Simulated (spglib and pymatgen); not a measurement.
# Be$_{3}$Co: one structure

```yaml
crystal:
  lattice:
    - [-1.54621, 1.54621, 3.49377]
    - [1.54621, -1.54621, 3.49377]
    - [1.54621, 1.54621, -3.49377]
  atoms:
    - { symbol: Be, position: [0.75000, 0.25000, 0.50000] }
    - { symbol: Be, position: [0.25000, 0.75000, 0.50000] }
    - { symbol: Be, position: [0.50000, 0.50000, 0.00000] }
    - { symbol: Co, position: [0.00000, 0.00000, 0.00000] }
```

Task: Give the reciprocal lattice vectors (with 2π) and the volume of the Brillouin zone.

Result: rows in 1/Å:
```
0.0000  2.0318  0.8992
2.0318  0.0000  0.8992
2.0318  2.0318  0.0000
```

Zone volume 7.424 Å⁻³.

Task: How many irreducible k-points remain of a Γ-centred 10×10×10 mesh, with time reversal?

Result: 102 of 1000.

Task: Which high-symmetry points and path would a band plot use?

Result: Several could match; the one computed here: the path of Hinuma et al. (seekpath, lattice type tI2): Γ–X, X–P, P–N, N–Γ, Γ–M, M–S, S_0–Γ, X–R, G–M.

```json
[
 {"point": "Γ", "k1": "0.0000", "k2": "0.0000", "k3": "0.0000"},
 {"point": "X", "k1": "0.0000", "k2": "0.0000", "k3": "0.5000"},
 {"point": "P", "k1": "0.2500", "k2": "0.2500", "k3": "0.2500"},
 {"point": "N", "k1": "0.0000", "k2": "0.5000", "k3": "0.0000"},
 {"point": "M", "k1": "0.5000", "k2": "0.5000", "k3": "-0.5000"},
 {"point": "S", "k1": "0.2990", "k2": "0.7010", "k3": "-0.2990"},
 {"point": "S_0", "k1": "-0.2990", "k2": "0.2990", "k3": "0.2990"},
 {"point": "R", "k1": "-0.0979", "k2": "0.0979", "k3": "0.5000"},
 {"point": "G", "k1": "0.5000", "k2": "0.5000", "k3": "-0.0979"}
]
```

Coordinates from mp-1183423 of the Materials Project (computed, not measured). Analysis: spglib and pymatgen, 0.01 Å.
